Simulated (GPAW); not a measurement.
Band structure of Hf2Al3Au (P1, 6 atoms in the cell).

```yaml
crystal:
  lattice:
    - [2.64712, 1.52832, 4.24390]
    - [-2.64712, 1.52832, 4.24390]
    - [0.00000, -3.05663, 4.24390]
  atoms:
    - { symbol: Hf, position: [0.36873, 0.38882, 0.36780] }
    - { symbol: Hf, position: [0.61972, 0.61777, 0.63432] }
    - { symbol: Al, position: [0.46640, 0.01534, 0.00743] }
    - { symbol: Al, position: [0.01212, 0.49087, 0.00192] }
    - { symbol: Al, position: [0.02044, 0.97366, 0.51796] }
    - { symbol: Au, position: [0.01258, 0.01354, 0.97057] }
```

Level of theory: PBEsol, GPAW PAW datasets PBEsol (made by gpaw-setup) (plane waves; GPAW).

Settings: mode = pw; ecut = 550 eV; xc = PBEsol; kpts = 4 4 4; mesh shift (steps) = 0 0 0; occupations.name = methfessel-paxton; occupations.width = 0.2 eV; occupations.order = 0; nbands = -12; convergence.density = 1e-05 e/electron; symmetry.symmorphic = false; symmetry.tolerance = 0.0005; maxiter = 120; bandpath_npoints = 40.

The starting cell comes from a database of computed structures (which also holds hypothetical and non-ambient phases and stackings), without a prior relaxation at this level. Its atoms were displaced at random from the sites of space group no. 166. Spin-orbit coupling is off.

Levels in eV from the Fermi level, bands 19 to 26:
| point | 19 | 20 | 21 | 22 | 23 | 24 | 25 | 26 |
|---|---|---|---|---|---|---|---|---|
| Γ | -2.35 | -1.97 | -1.79 | -1.25 | -1.18 | 1.49 | 2.75 | 3.14 |
| L | -1.87 | -1.29 | -0.76 | -0.36 | -0.15 | 1.68 | 2.93 | 3.21 |
| Z | -1.58 | -1.37 | -1.18 | 0.10 | 0.14 | 1.76 | 1.89 | 3.15 |
| F | -2.79 | -0.13 | -0.02 | 0.45 | 0.56 | 0.78 | 1.47 | 2.40 |
| P1 | -1.14 | -0.65 | -0.17 | 0.05 | 0.55 | 1.21 | 1.32 | 1.65 |
| P | -1.11 | -0.58 | -0.17 | 0.03 | 0.55 | 1.27 | 1.35 | 1.68 |

Bands cross the Fermi level along this path, so the cell is metallic at this level.
